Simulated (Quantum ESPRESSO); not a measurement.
```xyz
10
Lattice="0.0000 4.5994 4.5994 4.5994 0.0000 4.5994 4.5994 4.5994 0.0000" Properties=species:S:1:pos:R:3 pbc="T T T"
K      4.5994     4.5994     4.5994
Rb     6.8992     6.8992     6.8992
Rb     2.2997     2.2997     2.2997
Sc     0.0000     0.0000     0.0000
F      2.0367     4.5994     4.5994
F      7.1622     4.5994     4.5994
F      4.5994     2.0367     4.5994
F      4.5994     7.1622     4.5994
F      4.5994     4.5994     2.0367
F      4.5994     4.5994     7.1622
```
The cell comes from the Materials Project (a computed structure). It is KRb2ScF6 in Fm-3m; whether this form has been observed was not checked. Stability against distortions was not tested. The run has no spin polarisation.

A lattice sum over point charges, one formal value an element (K +1, Rb +1, Sc +3, F -1), with no Sternheimer factor, costs far less than a self-consistent run. Taken along the main axis of each site's self-consistent tensor, it gives:

| site | V along that axis, point charges (a.u.) |
|---|---|
| F (atoms 5, 6, 7, 8, 9, 10) | 0.089 |

Problem. How do the values of the PAW reconstruction of the field gradient on a scalar-relativistic PBE ground state (a modified build of Quantum ESPRESSO, JTH datasets) compare?

Solution. 
```json
[
 {"site": "F", "Vzz, PAW (a.u.)": "0.176", "PAW over point charges": "2.0"}
]
```
  Cores are frozen. Against all-electron runs on small test molecules, this scheme's |Vzz| missed by −6 to +4 % (−29 % in KF) on F.
